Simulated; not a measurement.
# BaNaYWO6 (F-43m): converging the G0W0 gap, part 2 of 2

Wanted: a G0W0 gap for BaNaYWO6 (F-43m) that is converged in bands and cutoff, or an estimate of the limit.

G0W0 on PBE, plane waves, PAW; PAW set soft_1. Known limits of the many-body steps: not at the basis limit; no spin-orbit coupling; coarse k mesh.

So far. Step 4 (816 empty bands, screening to 180 eV): Against the run with 4×4×4 mesh, 379 empty bands, screening to 108 eV, PAW set soft_1 files, the gap moves by +0.04 eV.

## Step 5: Changing the k mesh: 2×2×2 mesh, 379 empty bands, screening to 108 eV, PAW set soft_1 files

A second mesh at equal bands and cutoff isolates the sampling error. Bands and cutoff differ from the step before, so it is read against an earlier run that matches them.

input.yaml reads:

```yaml
crystal:
  lattice:
    - [0.0, 4.20678254, 4.20678254]
    - [4.20678254, 0.0, 4.20678254]
    - [4.20678254, 4.20678254, 0.0]
  atoms:
    - { symbol: Na, position: [0.25, 0.25, 0.25] }
    - { symbol: Ba, position: [0.75, 0.75, 0.75] }
    - { symbol: "Y", position: [0.5, 0.5, 0.5] }
    - { symbol: W, position: [0.0, 0.0, 0.0] }
    - { symbol: O, position: [0.7675462, 0.2324538, 0.2324538] }
    - { symbol: O, position: [0.2324538, 0.7675462, 0.7675462] }
    - { symbol: O, position: [0.7675462, 0.7675462, 0.2324538] }
    - { symbol: O, position: [0.2324538, 0.2324538, 0.7675462] }
    - { symbol: O, position: [0.2324538, 0.7675462, 0.2324538] }
    - { symbol: O, position: [0.7675462, 0.2324538, 0.7675462] }
kpoints:
  mp_grid: { grid: [2, 2, 2] }
hamiltonian:
  xc: pbe
  pseudopotentials: { kind: paw, paw: { folder: soft_1 } }
scf:
  occupations: { method: fixed }
gw:
  n_empty_bands: 379
  ecut_chi: 108
  qp_bands: [v3, c3]
  qp_kpoints: band_edges
  screening: { model: contour_deformation }
```

Launch:

```
> dft run input.yaml --threads 2 --pin off --max-ram 92160MiB --backend cuda --events-out ev --progress --plain --runs-dir out --devices 1 --max-vram 13GiB
```

Numbers of over 12 decimals in the logs are rounded to 6 here.

Log:

```text
GPUs: using 1 of 1 available (devices: 1).
[...]
GPU FFT provider: cuFFT
GPU libraries: cuBLAS 13.8.2, cuFFT 12.4.0, cuSOLVER 12.3.4
Crystal: 10 atoms, lattice volume = 148.895 Å³
Basis set: ecut = 420 eV, 2891 PW (Γ)
Bands: 50, of which v1, the nominal top of the filled ones, is band 40 counted from 1 (39 counted from 0)
Symmetry: 24 space group operations
[...]
k-points: 3 of 8
[...]
1    39      7.2022   -25.1163     4.7903   -19.8451  0.7175     6.7160     6.7213  root
[...]
2    40      7.6220   -25.7281     4.7812   -20.5350  0.7194     7.2067     7.2102  root
     2    41     10.0301   -13.0729    -4.4537   -18.3341  0.7809    10.8478    10.8375  root
     2    42     11.4447   -16.8001    -4.3482   -22.1999  0.7478    12.5182    12.4963  root
     2    43     11.4447   -16.8001    -4.3482   -22.1999  0.7478    12.5182    12.4963  root
[key lines of the parts left out:]
SCF converged after 10 iterations
Free energy (F): -25087.326489 eV
Fermi energy:    7.645364 eV
```

The job ended after 13 s (1 × NVIDIA H100 80GB HBM3 (shared by 6 runs) with 2 threads of AMD EPYC 7R13 (Zen 3), shared host; peak memory 1.2 GiB).

This step gave:

```yaml
bands_summed: 419
rpa_eps_infinity_on_this_mesh_eigenvalues: 5.223, 5.223, 5.223
plane_waves_in_the_screening_matrix: 339
g0w0_gap_on_the_mesh: 3.599 eV
k_of_the_valence_top: 0, 0, 0
k_of_the_conduction_bottom: 0, -0.5, -0.5
starting_gap_on_the_mesh: 2.385 eV
least_direct_g0w0_gap_on_the_computed_points: 3.627 eV
```

Against the run with 4×4×4 mesh, 379 empty bands, screening to 108 eV, PAW set soft_1 files, the gap moves by −0.09 eV, while the start moved by −0.04 eV.

## Step 6: Changing the frequency model: 4×4×4 mesh, 816 empty bands, screening to 180 eV, plasmon pole, PAW set soft_1 files

A plasmon pole stands in for the full frequency dependence of the screening; this run shows what that costs in accuracy. Bands and cutoff differ from the step before, so it is read against an earlier run that matches them.

Edit input.yaml of step 5 so:

```diff
@@ -17,3 +17,3 @@
 kpoints:
-  mp_grid: { grid: [2, 2, 2] }
+  mp_grid: { grid: [4, 4, 4] }
 hamiltonian:
@@ -24,6 +24,6 @@
 gw:
-  n_empty_bands: 379
-  ecut_chi: 108
+  n_empty_bands: 816
+  ecut_chi: 180.0
   qp_bands: [v3, c3]
   qp_kpoints: band_edges
-  screening: { model: contour_deformation }
+  screening: { model: godby_needs }
```

Log:

```text
GPUs: using 1 of 1 available (devices: 1).
[...]
GPU FFT provider: cuFFT
GPU libraries: cuBLAS 13.8.2, cuFFT 12.4.0, cuSOLVER 12.3.4
Crystal: 10 atoms, lattice volume = 148.895 Å³
Basis set: ecut = 420 eV, 2891 PW (Γ)
Bands: 50, of which v1, the nominal top of the filled ones, is band 40 counted from 1 (39 counted from 0)
Symmetry: 24 space group operations
[...]
k-points: 8 of 64 (time reversal used)
[...]
1    39      7.3874   -25.3201     4.5417   -20.1907  0.7620     6.7977     6.7997  root
[...]
7    40      7.3094   -25.1725     4.5540   -20.0089  0.7625     6.6975     6.6998  root
     7    41     10.7873   -14.9092    -4.2963   -20.0770  0.8020    11.6621    11.6588  root
     7    42     10.8909   -15.4698    -4.2017   -20.5886  0.7981    11.8117    11.8079  root
     7    43     11.4315   -16.7905    -4.3528   -22.1897  0.7875    12.4839    12.4779  root
[key lines of the parts left out:]
SCF converged after 10 iterations
Free energy (F): -25087.508165 eV
Fermi energy:    7.603760 eV
```

Run time: 97 s. Hardware: 1 × NVIDIA H100 80GB HBM3 (shared by 6 runs) with 2 threads; peak memory 5.6 GiB.

This step gave:

| Quantity | Value |
| --- | --- |
| bands summed | 856 |
| plasmon-pole fit frequency | 27.22 eV |
| RPA ε∞ on this mesh (eigenvalues) | 4.426, 4.426, 4.426 |
| plane waves in the screening matrix | 869 |
| G0W0 gap on the mesh | 3.714 eV |
| k of the valence top | 0, 0, 0 |
| k of the conduction bottom | 0, -0.5, -0.5 |
| starting gap on the mesh | 2.427 eV |
| least direct G0W0 gap on the computed points | 3.746 eV |

Against the run with 4×4×4 mesh, 816 empty bands, screening to 180 eV, PAW set soft_1 files, the gap moves by −0.015 eV.

## Step 7: Changing the files and raising the bands: 4×4×4 mesh, 1210 empty bands, screening to 234 eV, hard PAW files

Other atomic data (hard PAW) test the pseudisation: the cutoff goes from 420 to 930 eV and the valence electrons from 80 to 94, which opens shells that were frozen. Bands and screening cutoff change too, so the step is no clean test of the files.

This step: G0W0 on PBE, plane waves, PAW.

Edit input.yaml of step 6 so:

```diff
@@ -20,3 +20,3 @@
   xc: pbe
-  pseudopotentials: { kind: paw, paw: { folder: soft_1 } }
+  pseudopotentials: { kind: paw, source: dft }
 scf:
@@ -24,6 +24,6 @@
 gw:
-  n_empty_bands: 816
-  ecut_chi: 180.0
+  n_empty_bands: 1210
+  ecut_chi: 234.0
   qp_bands: [v3, c3]
   qp_kpoints: band_edges
-  screening: { model: godby_needs }
+  screening: { model: contour_deformation }
```

Log:

```text
GPUs: using 1 of 1 available (devices: 1).
[...]
GPU FFT provider: cuFFT
GPU libraries: cuBLAS 13.8.2, cuFFT 12.4.0, cuSOLVER 12.3.4
Crystal: 10 atoms, lattice volume = 148.895 Å³
Basis set: ecut = 930 eV, 9577 PW (Γ)
Bands: 57, of which v1, the nominal top of the filled ones, is band 47 counted from 1 (46 counted from 0)
Symmetry: 24 space group operations
[...]
k-points: 8 of 64 (time reversal used)
[...]
1    46      7.9745   -25.3222     4.2897   -20.1885  0.7153     7.1149     7.1305  root
[...]
7    47      7.8963   -25.1772     4.3147   -20.0087  0.7139     7.0259     7.0425  root
     7    48     11.3813   -14.8712    -4.5916   -20.0444  0.7654    11.9679    11.9629  root
     7    49     11.4842   -15.4306    -4.5180   -20.5553  0.7604    12.0962    12.0908  root
     7    50     12.0277   -16.7522    -4.7376   -22.1602  0.7431    12.7063    12.6981  root
[key lines of the parts left out:]
SCF converged after 11 iterations
Free energy (F): -32568.105804 eV
Fermi energy:    8.191010 eV
```

Elapsed: 2 min, on 1 × NVIDIA H100 80GB HBM3 (shared by 6 runs) with 2 threads; peak memory 5.7 GiB.

Numbers from this step:

```yaml
bands_summed: 1257
rpa_eps_infinity_on_this_mesh_eigenvalues: 4.427, 4.427, 4.427
plane_waves_in_the_screening_matrix: 1243
g0w0_gap_on_the_mesh: 3.781 eV
k_of_the_valence_top: 0, 0, 0
k_of_the_conduction_bottom: 0, -0.5, -0.5
starting_gap_on_the_mesh: 2.430 eV
least_direct_g0w0_gap_on_the_computed_points: 3.810 eV
```

Against the run with 4×4×4 mesh, 816 empty bands, screening to 180 eV, PAW set soft_1 files, the gap moves by +0.05 eV.

## Step 8: Convergence and cost

Times are wall times on 1 × NVIDIA H100 80GB HBM3 (shared by 6 runs) with 2 threads of AMD EPYC 7R13 (Zen 3), shared host, good to a factor of about two.

```tsv
mesh	files	frequency	bands summed	cutoff (eV)	start (eV)	G0W0 (eV)	time	host memory (GiB)
4×4×4	PAW set soft_1	contour deformation	174	54	2.427	3.807	21 s	1.2
4×4×4	PAW set soft_1	contour deformation	419	108	2.427	3.687	26 s	1.6
4×4×4	PAW set soft_1	contour deformation	856	180	2.427	3.730	69 s	2.6
2×2×2	PAW set soft_1	contour deformation	419	108	2.385	3.599	13 s	1.2
4×4×4	PAW set soft_1	plasmon pole	856	180	2.427	3.714	97 s	5.6
4×4×4	hard PAW	contour deformation	1257	234	2.430	3.781	2 min	5.7
```

The parts of the quasiparticle energy at the two band edges (eV; QP = start + Σx + Σc − Vxc):

```tsv
run	edge	start	Σx	Σc	Vxc	Z	QP
174 bands	valence top	7.60	-25.70	4.91	-20.61	0.73	7.42
174 bands	conduction bottom	10.03	-13.27	-3.88	-18.35	0.79	11.23
419 bands	valence top	7.60	-25.70	4.67	-20.61	0.72	7.18
419 bands	conduction bottom	10.03	-13.27	-4.24	-18.35	0.79	10.87
856 bands	valence top	7.60	-25.70	4.45	-20.61	0.72	6.96
856 bands	conduction bottom	10.03	-13.27	-4.42	-18.35	0.79	10.69
```

## Step 9: Summary of results

| Property | Result |
| --- | --- |
| 174 bands, 54 eV | 3.807 eV |
| 419 bands, 108 eV | 3.687 eV |
| 856 bands, 180 eV | 3.730 eV |
| mesh and start | 4×4×4, PBE |

**Reading.** From 174 to 856 bands the gap moves by −0.08 eV while the time grows 3.3-fold. Σc changes by −0.46 eV at the valence top and −0.54 eV at the conduction bottom, so the levels themselves move more than the gap between them. The gap turns back along the series, so no limit is drawn from it. On the 2×2×2 mesh in place of 4×4×4 the gap differs by −0.09 eV, of which −0.04 eV is already in the start. The plasmon-pole model gives −0.02 eV against contour deformation, 1 % of the correction, and saved no time in this program. With hard PAW files and 1257 bands the gap is 3.78 eV. The many-body steps are scalar-relativistic: spin-orbit coupling is not in them.

[Paths, hosts, dates, memory and timing lines, banners, echoed tables and standing remarks are left out of the program output.]

[Logs are printed without paths, hosts, clocks, repeated set-up lines and the standing remarks that a program may print on its own settings, such as how far it seeks lower states.]

[Runs of the session that timed out or met a known fault of the program may be left out.]

[Cells called generated may have been cut or substituted from an entry of the Crystallography Open Database or the Materials Project.]

[Hosts, paths, dates, database ids (printed as entryN), source tags and the programs' standing remarks are cut or masked in the printed files.]
